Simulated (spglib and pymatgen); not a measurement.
Sn(Mo$_{3}$Se$_{4}$)$_{2}$: one structure

```cif
data_Mo18Se24Sn3
_chemical_formula_sum 'Sn3 Mo18 Se24'
_space_group_name_H-M_alt 'R-3 :H'
_space_group_IT_number 148
_space_group_name_Hall '-R 3'
_cell_length_a 9.66225
_cell_length_b 9.66225
_cell_length_c 11.98511
_cell_angle_alpha 90.000
_cell_angle_beta 90.000
_cell_angle_gamma 120.000
loop_
_atom_site_label
_atom_site_type_symbol
_atom_site_symmetry_multiplicity
_atom_site_Wyckoff_symbol
_atom_site_fract_x
_atom_site_fract_y
_atom_site_fract_z
_atom_site_occupancy
Sn1 Sn 3 a 0.00000 0.00000 0.00000 1
Mo1 Mo 18 f 0.01561 0.16829 0.40646 1
Se1 Se 6 c 0.00000 0.00000 0.24008 1
Se2 Se 18 f 0.00199 0.37367 0.25073 1
```

Task: Which lines does a powder of this crystal give with Mo Kα radiation (λ = 0.71073 Å)?

Result: Simulated powder pattern, Mo Kα, λ = 0.71073 Å (kinematic, ideal powder, no thermal factors, no anomalous dispersion; the 30 strongest lines at most, above 1 %, up to 2θ = 45°):

```
2θ (°)  d (Å)  I/Imax (%)                     hkl
------  -----  ----------  ----------------------
5.94    6.861          68              (1 0 -1 1)
8.37    4.872          19              (0 1 -1 2)
8.44    4.831          20              (1 1 -2 0)
13.26   3.079          31  (1 1 -2 3)+(2 -1 -1 3)
13.35   3.058          27  (3 -1 -2 1)+(2 1 -3 1)
14.60   2.797          36  (3 -2 -1 2)+(1 2 -3 2)
14.64   2.789          39              (3 0 -3 0)
16.78   2.436          16              (0 2 -2 4)
17.74   2.304          34              (0 1 -1 5)
17.95   2.278          61  (4 -3 -1 1)+(1 3 -4 1)
18.81   2.175          42  (2 1 -3 4)+(3 -1 -2 4)
18.90   2.164          17  (3 1 -4 2)+(4 -1 -3 2)
19.80   2.067         100  (4 -2 -2 3)+(2 2 -4 3)
20.50   1.998          25                  (0006)
21.61   1.896          16  (5 -2 -3 1)+(3 2 -5 1)
22.34   1.835         9.1              (1 3 -4 4)
22.42   1.828          29  (5 -3 -2 2)+(2 3 -5 2)
25.40   1.616          39  (3 2 -5 4)+(5 -2 -3 4)
26.69   1.539          13  (4 -2 -2 6)+(2 2 -4 6)
29.52   1.395          23              (6 0 -6 0)
29.89   1.378          12  (4 -3 -1 7)+(1 3 -4 7)
32.41   1.273          11  (1 5 -6 5)+(6 -5 -1 5)
32.53   1.269         9.6  (1 6 -7 1)+(7 -6 -1 1)
35.02   1.181          11  (5 -3 -2 8)+(2 3 -5 8)
35.29   1.172          13  (5 3 -8 2)+(8 -3 -5 2)
35.48   1.166          18  (2 2 -4 9)+(4 -2 -2 9)
36.21   1.143          12   (0 6 -6 6)+(6 0 -6 6)
36.78   1.126          14  (7 -1 -6 5)+(6 1 -7 5)
37.33   1.110          18  (8 -5 -3 4)+(3 5 -8 4)
44.71   0.934         8.6  (5 3 -8 8)+(8 -3 -5 8)
```

The structure is the DFT-relaxed one (GGA, GGA+U or r2SCAN) of Materials Project entry mp-1104129. Worked out with spglib and pymatgen to 0.01 Å.
